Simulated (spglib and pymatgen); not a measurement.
Space group Cmcm (No. 63); a = 9.518 Å, b = 11.921 Å, c = 5.527 Å, α = 90.00°, β = 90.00°, γ = 90.00°

```csv
atom,site,symmetry,x,y,z
Cs,4c,m2m,0.0000,0.6710,0.2500
Fe,8e,2..,0.1402,0.0000,0.0000
S,4c,m2m,0.0000,0.1092,0.2500
S,8g,..m,0.2344,0.3958,0.2500
```

### Question
How many optical modes are there at Γ, of which symmetry, and which show in IR and Raman spectra?

### Answer
Point group mmm, 12 atoms in the primitive cell, 36 modes. Γ = 5Ag + 6B1g + 3B2g + 4B3g + 2Au + 5B1u + 6B2u + 5B3u. Acoustic: B1u + B2u + B3u. IR active: 4B1u + 5B2u + 4B3u. Raman active: 5Ag + 6B1g + 3B2g + 4B3g. Silent: 2Au. (Labels as in phonopy's character tables, standard setting.)

The structure is the DFT-relaxed one (GGA, GGA+U or r2SCAN) of Materials Project entry mp-542475. Worked out with spglib and pymatgen to 0.01 Å.
